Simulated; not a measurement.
# 2H-HfCl2 bilayer (2H stacking) in a perpendicular field

What dipole does a perpendicular field induce in the 2H-HfCl2 bilayer (2H stacking), and does the gap follow? A positive field points along +c.

Main program and level: unnamed code; plane-wave DFT, PBE-D3(BJ), built-in PAW, in the first sound run; inputs show where later runs differ.

### 1. The starting structure

The cell holds 6 atoms: 4 Cl and 2 Hf. Its edges and angles: a = 3.561 Å, b = 3.561 Å, c = 51.217 Å, α = 90.0°, β = 90.0°, γ = 120.0°. Regions: layer 1: 2H-HfCl2, 3 atoms (2 Cl and 1 Hf); layer 2: 2H-HfCl2, 3 atoms (2 Cl and 1 Hf). Vacuum lies along c.

### 2. Relaxing the slab

The starting cell is a guess, so the in-plane lattice and the atoms are relaxed first, with the slab cut off from its images along the normal.

input.yaml

```yaml
crystal:
  lattice:
    - [3.5607, 0.0, 0.0]
    - [-1.78035, 3.0836566553, 0.0]
    - [0.0, 0.0, 51.2169069182]
  atoms:
    - { symbol: Cl, position: [0.3333333333, 0.6666666667, 0.4012346945] }
    - { symbol: Hf, position: [0.0, 0.0, 0.4354856252] }
    - { symbol: Cl, position: [0.3333333333, 0.6666666667, 0.4697365559] }
    - { symbol: Cl, position: [0.0, 0.0, 0.5302634441] }
    - { symbol: Hf, position: [0.3333333333, 0.6666666667, 0.5645143748] }
    - { symbol: Cl, position: [0.0, 0.0, 0.5987653055] }
  periodic: [true, true, false]
kpoints:
  mp_grid: { grid: [12, 12, 1] }
hamiltonian:
  xc: pbe
  dispersion: d3bj
scf:
  occupations: { method: fermi_dirac, width: 0.05 }
  convergence: { dr2_threshold: 1.0e-09 }
relax:
  f_tol: 0.004
  max_steps: 90
  cell: {}
output:
  write_potential: true
  write_density: true
  volumetric_format: npy
```

Started as:

```bash
$ dft run input.yaml --threads 4 --pin off --max-ram 6144MiB --backend cpu --events-out ev --progress --plain --runs-dir out
```

Numbers of over 12 decimals in the logs are rounded to 6 here.

What it wrote:

```text
Warning: relax.cell: scf.convergence.dr2_threshold = 1e-9 eV is looser than the 1.48261652909e-10 eV advised for a relaxation that steers and ends on the stress (1e-10 eV for each atom of the cell: 6, times the square of relax.cell.stress_2d_tol = 0.05 N/m over 20.1 Å (the atoms' height at the walk's start and 5 Å past either face), 2.485e-2 GPa, over a crystal's default 0.05). What an SCF threshold leaves in a stress goes as its square root, and in the free energy as the threshold itself, and one threshold admits the most on a small cell: [figures from the program's tests cut] Set scf.convergence.dr2_threshold to 1.48261652909e-10 eV or tighter. [rest of the remark cut]
Engine: dft, aarch64-unknown-linux-gnu
Pseudopotentials: kind: paw
Pseudopotential: Cl, paw, valence charge 7, recommended cutoff 420 eV (normal), Cl.paw
Pseudopotential: Hf, paw, valence charge 26, recommended cutoff 420 eV (normal), Hf.paw
Functional definition: PBE
  parameter kappa = 0.804
  parameter beta = 0.066725
  exchange = pbe_x(kappa = kappa, mu = beta*pi^2/3)
  correlation = pbe_c(beta = beta)
Crystal: 6 atoms, lattice volume = 562.360 Å³
Basis set: ecut = 420 eV, 10845 PW (Γ), exchange–correlation on 48×48×720 points (8 copies of the dense FFT grid, shifted against one another)
Bands: 48, of which v1, the nominal top of the filled ones, is band 40 counted from 1 (39 counted from 0)
Symmetry: 12 space group operations
Space group: P-3m1 (ITA 164), of the structure as read, at distance tolerance 8.3e-5 Å
k-points: 19 of 144
Non-local potential: Cl, projectors of the file, l = 0: 2, l = 1: 2, l = 2: 2
Non-local potential: Hf, projectors of the file, l = 0: 3, l = 1: 2, l = 2: 2, l = 3: 3
PAW form: soft (Blöchl's): semilocal exchange-correlation on the pseudo side does not see the compensation charge
PAW one-centre angular grid: Cl, 110 points (default); XC on 64 Gauss nodes
PAW one-centre angular grid: Hf, 590 points (default); XC on 64 Gauss nodes
Initial density: superposition of atomic densities (neutral atoms: chi_scale 0, normalization atom), corrected by the library's trained network
Initial wavefunctions: pseudopotential atomic-orbital guess
Functional: x = pbe(κ = 0.804, μ = 0.219515), c = pbe(β = 0.066725)
SCF iter   1: F=—  HF=-35770.456932 eV  |F-HF|=—  |Δ(HF+E_count)|=         —  Δρ=2.21e-3  dr2=3.76e-2  ethr=1.77e-3  ⟨swp⟩=12.1  Hψ=4993  notcnv=0
preconditioner: auto → Resta (q_TF=auto, 1.971 Å⁻¹)  ε∞=2.0  [insulator: Δε(μ)=1.051 eV  Ē_g=12.405 eV  σ=0.050 eV  W_gap=1.00  n_scr=32 (ndim 8)  ℏωp=12.5 eV  f_vac=0.742  D(μ)=0.00/eV (n_scr^D=0)  ε∞_Penn≈2.0  vacuum switching on, ρ_ref=1.1e-2 e/Å³]
SCF iter   2: F=—  HF=-35770.457223 eV  |F-HF|=—  |Δ(HF+E_count)|=   2.91e-4  Δρ=1.06e-3  dr2=7.66e-3  ethr=4.70e-5  ⟨swp⟩=3.2  Hψ=2452  notcnv=0  defer=39
SCF iter   3: F=—  HF=-35770.458640 eV  |F-HF|=—  |Δ(HF+E_count)|=   1.42e-3  Δρ=4.63e-4  dr2=2.40e-3  ethr=9.58e-6  ⟨swp⟩=3.4  Hψ=1927  notcnv=0  defer=39
SCF iter   4: F=—  HF=-35770.458860 eV  |F-HF|=—  |Δ(HF+E_count)|=   2.20e-4  Δρ=1.49e-4  dr2=2.10e-4  ethr=3.00e-6  ⟨swp⟩=3.7  Hψ=2009  notcnv=0  defer=39
SCF iter   5: F=—  HF=-35770.458892 eV  |F-HF|=—  |Δ(HF+E_count)|=   3.19e-5  Δρ=6.29e-5  dr2=4.37e-5  ethr=2.63e-7  ⟨swp⟩=3.1  Hψ=1570  notcnv=0  defer=39
SCF iter   6: F=—  HF=-35770.458867 eV  |F-HF|=—  |Δ(HF+E_count)|=   2.53e-5  Δρ=1.74e-5  dr2=2.00e-6  ethr=5.47e-8  ⟨swp⟩=3.2  Hψ=1829  notcnv=0  defer=39
SCF iter   7: F=—  HF=-35770.458933 eV  |F-HF|=—  |Δ(HF+E_count)|=   6.64e-5  Δρ=7.02e-6  dr2=2.05e-7  ethr=2.51e-9  ⟨swp⟩=3.3  Hψ=2122  notcnv=0  defer=39
SCF iter   8: F=—  HF=-35770.458934 eV  |F-HF|=—  |Δ(HF+E_count)|=   4.88e-7  Δρ=2.86e-6  dr2=2.88e-8  ethr=2.57e-10  ⟨swp⟩=3.4  Hψ=2007  notcnv=0  defer=39
SCF iter   9: F=—  HF=-35770.458934 eV  |F-HF|=—  |Δ(HF+E_count)|=   2.02e-7  Δρ=4.53e-7  dr2=1.24e-9  ethr=3.60e-11  ⟨swp⟩=3.0  Hψ=1834  notcnv=0  defer=39
SCF iter  10: F=-35770.458934 eV  HF=-35770.458934 eV  |F-HF|=5.09e-10  |Δ(HF+E_count)|=  7.42e-10  Δρ=1.12e-7  dr2=3.68e-11  ethr=1.25e-12  ⟨swp⟩=11.7  Hψ=7316  notcnv=0
SCF 1 converged in 10 iterations: F = -35770.458934 eV  dr2 = 3.68e-11
  greatest PAW one-centre occupation: 0.998 electrons in one spin orbital (limit 2), on the Hf atom at site 4 (counted from 0), in its partial waves of l = 3
relax step   1: F+E_penalty+E_count = -35770.45893382 eV  Δ(F+E_penalty+E_count) = +0.000e0 eV  max|allowed force component| = 8.054e-1 eV/Å  Δτ_max = 0.0000 Å  P = -15.301 N/m  Ω = 562.360 Å³  fix = [c, alpha, beta]  reactions: c -0.000 N/m  (10 SCF iters, accepted)
Crystal: 6 atoms, lattice volume = 507.866 Å³
Basis set: ecut = 420 eV, 9987 PW (Γ), exchange–correlation on 48×48×720 points (8 copies of the dense FFT grid, shifted against one another)
Initial density: handed on by an earlier stage of this run
Initial wavefunctions: those handed on with the density
iter 1 solved again at ethr=8.24e-4 eV; its pass at ethr=3.10e-3 eV (dr2=6.59e-1 eV) is discarded
SCF iter   1: F=—  HF=-35771.338854 eV  |F-HF|=—  |Δ(HF+E_count)|=         —  Δρ=5.62e-3  dr2=6.58e-1  ethr=8.24e-4  ⟨swp⟩=2.0  Hψ=6008  notcnv=0
preconditioner: auto → Resta (q_TF=auto, 2.005 Å⁻¹)  ε∞=2.1  [insulator: Δε(μ)=1.278 eV  Ē_g=12.860 eV  σ=0.050 eV  W_gap=1.00  n_scr=32 (ndim 8)  ℏωp=13.2 eV  f_vac=0.744  D(μ)=0.00/eV (n_scr^D=0)  ε∞_Penn≈2.1  vacuum switching on, ρ_ref=1.2e-2 e/Å³]
SCF iter   2: F=—  HF=-35771.201526 eV  |F-HF|=—  |Δ(HF+E_count)|=   1.37e-1  Δρ=2.35e-3  dr2=4.06e-2  ethr=8.22e-4  ⟨swp⟩=4.2  Hψ=1662  notcnv=0
SCF iter   3: F=—  HF=-35771.190328 eV  |F-HF|=—  |Δ(HF+E_count)|=   1.12e-2  Δρ=9.72e-4  dr2=4.29e-3  ethr=5.07e-5  ⟨swp⟩=3.1  Hψ=2162  notcnv=0  defer=44
SCF iter   4: F=—  HF=-35771.190078 eV  |F-HF|=—  |Δ(HF+E_count)|=   2.50e-4  Δρ=2.19e-4  dr2=2.62e-4  ethr=5.37e-6  ⟨swp⟩=2.9  Hψ=1774  notcnv=0  defer=44
SCF iter   5: F=—  HF=-35771.190137 eV  |F-HF|=—  |Δ(HF+E_count)|=   5.89e-5  Δρ=7.34e-5  dr2=5.73e-5  ethr=3.28e-7  ⟨swp⟩=3.4  Hψ=1872  notcnv=0  defer=44
SCF iter   6: F=—  HF=-35771.190155 eV  |F-HF|=—  |Δ(HF+E_count)|=   1.79e-5  Δρ=4.47e-5  dr2=4.61e-5  ethr=7.16e-8  ⟨swp⟩=3.5  Hψ=1915  notcnv=0  defer=44
SCF iter   7: F=—  HF=-35771.190149 eV  |F-HF|=—  |Δ(HF+E_count)|=   5.09e-6  Δρ=2.00e-5  dr2=6.97e-6  ethr=5.76e-8  ⟨swp⟩=2.9  Hψ=1148  notcnv=0  defer=44
SCF iter   8: F=—  HF=-35771.190215 eV  |F-HF|=—  |Δ(HF+E_count)|=   6.52e-5  Δρ=5.41e-6  dr2=4.18e-7  ethr=8.71e-9  ⟨swp⟩=3.1  Hψ=1607  notcnv=0  defer=44
[...]
SCF iter   6: F=—  HF=-35771.255705 eV  |F-HF|=—  |Δ(HF+E_count)|=   3.50e-6  Δρ=3.70e-5  dr2=4.94e-6  ethr=1.54e-7  ⟨swp⟩=3.8  Hψ=2002  notcnv=0  defer=3
SCF iter   7: F=—  HF=-35771.255764 eV  |F-HF|=—  |Δ(HF+E_count)|=   5.95e-5  Δρ=6.94e-6  dr2=2.05e-7  ethr=6.18e-9  ⟨swp⟩=3.1  Hψ=1983  notcnv=0  defer=3
SCF iter   8: F=—  HF=-35771.255764 eV  |F-HF|=—  |Δ(HF+E_count)|=   5.35e-8  Δρ=4.06e-6  dr2=6.07e-8  ethr=2.56e-10  ⟨swp⟩=3.6  Hψ=2357  notcnv=0  defer=3
SCF iter   9: F=—  HF=-35771.255764 eV  |F-HF|=—  |Δ(HF+E_count)|=   7.78e-8  Δρ=1.16e-6  dr2=5.55e-9  ethr=7.59e-11  ⟨swp⟩=2.9  Hψ=1863  notcnv=0  defer=2
SCF iter  10: F=-35771.255764 eV  HF=-35771.255764 eV  |F-HF|=3.42e-10  |Δ(HF+E_count)|=   2.42e-9  Δρ=2.15e-7  dr2=2.35e-10  ethr=1.25e-12  ⟨swp⟩=13.3  Hψ=8359  notcnv=0
SCF 3 converged in 10 iterations: F = -35771.255764 eV  dr2 = 2.35e-10
relax step   3: F+E_penalty+E_count = -35771.25576448 eV  Δ(F+E_penalty+E_count) = -6.555e-2 eV  max|allowed force component| = 3.050e-1 eV/Å  Δτ_max = 0.1928 Å  P = +1.918 N/m  Ω = 476.360 Å³  energy of the carried Pulay correction = +1.830e-3 eV  fix = [c, alpha, beta]  reactions: c +0.000 N/m  (10 SCF iters, accepted)
[...]
relax step   4: F+E_penalty+E_count = -35771.28913621 eV  Δ(F+E_penalty+E_count) = -3.337e-2 eV  max|allowed force component| = 3.151e-2 eV/Å  Δτ_max = 0.1460 Å  P = -0.292 N/m  Ω = 488.467 Å³  energy of the carried Pulay correction = +1.554e-3 eV  fix = [c, alpha, beta]  reactions: c -0.000 N/m  (10 SCF iters, accepted)
[...]
relax step   5: F+E_penalty+E_count = -35771.29160451 eV  Δ(F+E_penalty+E_count) = -2.468e-3 eV  max|allowed force component| = 1.238e-2 eV/Å  Δτ_max = 0.0412 Å  P = -0.060 N/m  Ω = 488.001 Å³  energy of the carried Pulay correction = +1.565e-3 eV  fix = [c, alpha, beta]  reactions: c -0.000 N/m  (9 SCF iters, accepted)
[...]
relax step   6: F+E_penalty+E_count = -35771.29211328 eV  Δ(F+E_penalty+E_count) = -5.088e-4 eV  max|allowed force component| = 9.574e-3 eV/Å  Δτ_max = 0.0373 Å  P = -0.039 N/m  Ω = 488.025 Å³  energy of the carried Pulay correction = +1.564e-3 eV  fix = [c, alpha, beta]  reactions: c -0.000 N/m  (9 SCF iters, accepted)
[...]
relax step   7: F+E_penalty+E_count = -35771.29217104 eV  Δ(F+E_penalty+E_count) = -5.777e-5 eV  max|allowed force component| = 3.553e-3 eV/Å  Δτ_max = 0.0074 Å  P = +0.026 N/m  Ω = 487.857 Å³  energy of the carried Pulay correction = +1.568e-3 eV  fix = [c, alpha, beta]  reactions: c +0.000 N/m  (8 SCF iters, accepted)
Initial wavefunctions: pseudopotential atomic-orbital guess (no wavefunctions were taken with the density)
iter 1 solved again at ethr=1.41e-7 eV; its pass at ethr=3.10e-3 eV (dr2=1.13e-4 eV) is discarded
SCF iter   1: F=—  HF=-35771.290785 eV  |F-HF|=—  |Δ(HF+E_count)|=         —  Δρ=4.10e-5  dr2=9.58e-7  ethr=1.41e-7  ⟨swp⟩=6.9  Hψ=9933  notcnv=0
preconditioner: auto → Resta (q_TF=auto, 2.018 Å⁻¹)  ε∞=2.1  [insulator: Δε(μ)=0.899 eV  Ē_g=12.845 eV  σ=0.050 eV  W_gap=1.00  n_scr=32 (ndim 8)  ℏωp=13.4 eV  f_vac=0.741  D(μ)=0.00/eV (n_scr^D=0)  ε∞_Penn≈2.1  vacuum switching on, ρ_ref=1.2e-2 e/Å³]
SCF iter   2: F=—  HF=-35771.290650 eV  |F-HF|=—  |Δ(HF+E_count)|=   1.35e-4  Δρ=3.34e-5  dr2=3.00e-6  ethr=1.20e-9  ⟨swp⟩=4.1  Hψ=2756  notcnv=0
SCF iter   3: F=—  HF=-35771.290649 eV  |F-HF|=—  |Δ(HF+E_count)|=   5.45e-7  Δρ=1.46e-5  dr2=3.09e-7  ethr=1.20e-9  ⟨swp⟩=2.8  Hψ=1856  notcnv=0
SCF iter   4: F=—  HF=-35771.290649 eV  |F-HF|=—  |Δ(HF+E_count)|=   2.01e-7  Δρ=5.82e-6  dr2=1.03e-7  ethr=3.86e-10  ⟨swp⟩=3.1  Hψ=2131  notcnv=0
SCF iter   5: F=—  HF=-35771.290649 eV  |F-HF|=—  |Δ(HF+E_count)|=   2.46e-8  Δρ=1.63e-6  dr2=2.99e-9  ethr=1.29e-10  ⟨swp⟩=2.9  Hψ=1828  notcnv=0
SCF iter   6: F=-35771.290649 eV  HF=-35771.290649 eV  |F-HF|=5.75e-10  |Δ(HF+E_count)|=   5.33e-9  Δρ=3.74e-7  dr2=5.72e-10  ethr=1.25e-12  ⟨swp⟩=16.9  Hψ=8702  notcnv=0
SCF 8 converged in 6 iterations: F = -35771.290649 eV  dr2 = 5.72e-10
relax step   8: F+E_penalty+E_count = -35771.29064948 eV  Δ(F+E_penalty+E_count) = +1.522e-3 eV  max|allowed force component| = 3.823e-3 eV/Å  Δτ_max = 0.0000 Å  P = +0.024 N/m  Ω = 487.857 Å³  fix = [c, alpha, beta]  reactions: c +0.000 N/m  stress off target by 2.44e-2 N/m on what of the cell is left free  SCF on the basis re-selected at this cell (its energy is not comparable with the rows above)  (6 SCF iters)
basis re-selected at this cell: Δ(F+E_penalty+E_count) = +1.522e-3 eV, ΔP = -0.001 N/m vs the last step (what re-selecting the basis moved, of the pressure what is left beyond the Pulay correction that the steps carried, after the strain that the cell walked since its last selection, with what the two solves' SCF thresholds leave and, on support functions, any second-order correction that the steps lacked; it is no m [...]
SCF converged after 6 iterations
Free energy (F): -35771.290649 eV
Harris-Foulkes:  -35771.290649 eV  (|F-HF|=5.75e-10)
Internal energy: -35771.290637 eV  (E = F + TS)
E sigma→0 (E₀):  -35771.290643 eV
Entropy (-TS):   -0.000013 eV (-0.002 meV/atom)
Fermi energy:    -3.278732 eV
--- Per-component energies (eV) ---
  E_band       = -1573.624238
  E_kinetic    = 1495.082119
  E_local      = -553025.891067  (includes V_loc(G=0)·N_el)
  E_nonlocal   = -2375.586220
  E_hartree    = 275244.162840
  E_xc         = -1029.172193
  E_vxc        = -1022.045896  (∫ρ·V_xc dr)
  E_paw        = -16489.185966  (= ΣΔE_a)
  E_vpaw       = 2866.481826  (= ΣTr[D̂ρ^β])
  E_aug_tail   = 0.000353  (compensation charges beyond the density's cutoff)
  E_ewald      = 260410.855126
  E_disp       = -1.555629  (pairwise vdW)
  E_smearing   = -0.000013  (= −TS)
  E_closure    = -0.000000  (closes the sum)
  Σ components = -35771.290649   (vs F -35771.290649, Δ=0.00e0)
--- Forces (eV/Å), atoms counted from 1 ---
  atom   1  Cl     0.00000000     0.00000000    -0.00282989
  atom   2  Hf    -0.00000000     0.00000000    -0.00176153
  atom   3  Cl     0.00000000     0.00000000     0.00382277
  atom   4  Cl    -0.00000000    -0.00000000    -0.00382277
  atom   5  Hf     0.00000000    -0.00000000     0.00176153
  atom   6  Cl    -0.00000000    -0.00000000     0.00282989
  max |Σ_I F_I| component: 2.31e-18 eV/Å
--- 2D stress c σ (N/m, compression-positive) ---
        0.024412      -0.000000       0.000000
        0.000000       0.024412       0.000000
        0.000000       0.000000       0.000000
  P = ½ c Tr σ = 0.0244 N/m
--- Band table (eV; the first three rows and the last of 19) ---
  k-point 0: bands = [... 36 lower, -8.0884, -8.0884, -4.7243, -4.4157, -2.3614, -2.3614, -2.3218, -2.3218, ... 4 higher]
  k-point 1: bands = [... 36 lower, -8.2090, -8.1766, -4.6703, -4.4294, -2.4920, -2.4702, -2.2568, -2.2143, ... 4 higher]
  k-point 2: bands = [... 36 lower, -8.3746, -8.3522, -4.6047, -4.5339, -2.7147, -2.5280, -1.9237, -1.8768, ... 4 higher]
  k-point 18: bands = [... 36 lower, -9.3091, -9.3091, -3.7301, -3.6833, -1.5102, -1.1307, -1.0434, -1.0434, ... 4 higher]
  the weakly bound empty levels are not read free of the cell's end (no_gap_told)
--- Relaxed structure (7 steps of the walk, 7 accepted, 1 SCFs on fresh bases) ---
  F+E_penalty+E_count = -35771.29064948 eV   max|allowed force component| = 3.823e-3 eV/Å   (the final SCF, on the basis selected at the relaxed cell)
  cell:  # Å, volume = 487.8570 Å³
    - [3.316456, 0, 0]
    - [-1.658228, 2.872135, 0]
    - [0, 0, 51.2169069182]
  atoms:
    - { symbol: Cl, position: [0.333333, 0.666667, 0.402407] }
    - { symbol: Hf, position: [9.680566342247161e-18, -5.088522196306343e-17, 0.436291] }
    - { symbol: Cl, position: [0.333333, 0.666667, 0.470081] }
    - { symbol: Cl, position: [9.068318462611682e-18, -5.0885221963063406e-17, 0.529919] }
    - { symbol: Hf, position: [0.333333, 0.666667, 0.563709] }
    - { symbol: Cl, position: [8.6276739422034e-18, -5.088522196306341e-17, 0.597593] }
```

Wall time 73 s (4 threads of Arm Neoverse V1, shared host); peak memory 1.2 GiB; 4.8 min of CPU time.

The steps of the relaxation:

| step | energy less that of the first step (eV) | largest force component (eV/Å) | volume (Å³) |
| --- | --- | --- | --- |
| 1 | 0.0000 | 0.8054 | 562.36 |
| 2 | -0.7313 | 0.5025 | 507.87 |
| 3 | -0.7968 | 0.3050 | 476.36 |
| 4 | -0.8302 | 0.0315 | 488.47 |
| 5 | -0.8327 | 0.0124 | 488.00 |
| 6 | -0.8332 | 0.0096 | 488.02 |
| 7 | -0.8332 | 0.0036 | 487.86 |
| 8* | -0.8317 | 0.0038 | 487.86 |

Relaxation steps marked * repeat the geometry before them on a plane-wave basis chosen anew for their cell, so energy and pressure can jump there.

Forces are held to the 12 operations that the run works with; a distortion that breaks them can't arise in this run.

| cell as run | before | after | change |
| --- | --- | --- | --- |
| a (Å) | 3.561 | 3.316 | -6.9 % |
| b (Å) | 3.561 | 3.316 | -6.9 % |

The atoms that moved most (Å, along periodic axes as changes of fractional coordinates times the final cell, across vacuum about the mean position):

| atom | dx | dy | dz | length |
| --- | --- | --- | --- | --- |
| Cl6 | 0.000 | 0.000 | -0.060 | 0.060 |
| Cl1 | 0.000 | 0.000 | 0.060 | 0.060 |
| Hf2 | 0.000 | 0.000 | 0.041 | 0.041 |
| Hf5 | 0.000 | 0.000 | -0.041 | 0.041 |
| Cl4 | 0.000 | 0.000 | -0.018 | 0.018 |
| Cl3 | 0.000 | 0.000 | 0.018 | 0.018 |

Final coordinates:

```xyz
6
Lattice="3.3165 0.0000 0.0000 -1.6582 2.8721 0.0000 0.0000 0.0000 51.2169" Properties=species:S:1:pos:R:3
Cl    0.0000    1.9148   20.6101
Hf    0.0000    0.0000   22.3455
Cl    0.0000    1.9148   24.0761
Cl    0.0000    0.0000   27.1408
Hf    0.0000    1.9148   28.8714
Cl    0.0000    0.0000   30.6069
```

The lattice constant a goes from 3.561 to 3.316 Å.

(Part 1 of 3 ends here.)

[Logs are printed without paths, hosts, clocks, repeated set-up lines and the standing remarks that a program may print on its own settings, such as how far it seeks lower states.]

[Hosts, paths, dates, database ids (printed as entryN), source tags and the programs' standing remarks are cut or masked in the printed files.]

[Maps of the electrostatic potential energy from the program leave out the sawtooth potential of an applied field or a dipole correction, so their vacuum need not be flat; planar profiles and work functions include it.]
